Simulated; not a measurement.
The crystal is Ge2As4W (monolayer).

The cell holds 7 atoms: 1 W, 4 As and 2 Ge. Its edges and angles: a = 3.610 Å, b = 3.610 Å, c = 43.200 Å, α = 90.0°, β = 90.0°, γ = 120.0°. Vacuum lies along c.

```xyz
7
Lattice="3.6099 0.0000 0.0000 -1.8049 3.1262 0.0000 0.0000 0.0000 43.2000" Properties=species:S:1:pos:R:3
W     0.0000    0.0000   21.6000
As    0.0000    2.0842   23.0502
As    0.0000    2.0842   20.1498
Ge    0.0000    2.0842   25.4418
Ge    0.0000    2.0842   17.7582
As    1.8049    1.0421   26.6012
As    1.8049    1.0421   16.5988
```

The structure was relaxed with LDA. The runs that relaxed it are not among those shown. Spin-orbit coupling is left out unless a run names it.

Gaps computed with an electronic-structure code without a self-energy: LDA 0.45 eV and HSE06 0.70 eV.

**Question.** Estimate the G0W0@LDA gap with 6×6×1 mesh, 580 empty bands, screening to 65 eV, PAW set soft_1 files.

About 0.58 eV: on its mesh the run moves the gap from 0.45 eV by +0.13 eV. Among the scalar-relativistic levels given, HSE06 is nearest (+0.12 eV). Bands and cutoff are finite, so the gap is not at the basis limit. The miss can reach some tenths of an eV and take either sign; the mesh is an error of its own. The mesh in the plane is coarse for a sheet; gap and any exciton binding can still move on denser ones. The many-body steps are scalar-relativistic: spin-orbit coupling is not in them. The program marks a band-edge row as in doubt, so the gap is less sure than its digits.

Measured cost of this study's runs, whether or not they are used above (Ge2As4W, 7 atoms, k-mesh 6×6×1, cutoff 420 eV), all on 8 threads of Arm Neoverse V2, shared host:

| run | level | empty bands | screening cutoff | frequencies | wall time |
| --- | --- | --- | --- | --- | --- |
| SCF and bands | LDA | – | – | – | 9.8 s |
| G0W0 | LDA | 580 | 65 eV | contour deformation | 10 min |
| SCF and bands | HSE06 | – | – | – | 1.9 min |

[Paths, hosts, dates, memory and timing lines, banners, echoed tables and standing remarks are left out of the program output.]

[Logs are printed without paths, hosts, clocks, repeated set-up lines and the standing remarks that a program may print on its own settings, such as how far it seeks lower states.]

[Runs of the session that timed out or met a known fault of the program may be left out.]

[Cells called generated may have been cut or substituted from an entry of the Crystallography Open Database or the Materials Project.]

[Hosts, paths, dates, database ids (printed as entryN), source tags and the programs' standing remarks are cut or masked in the printed files.]
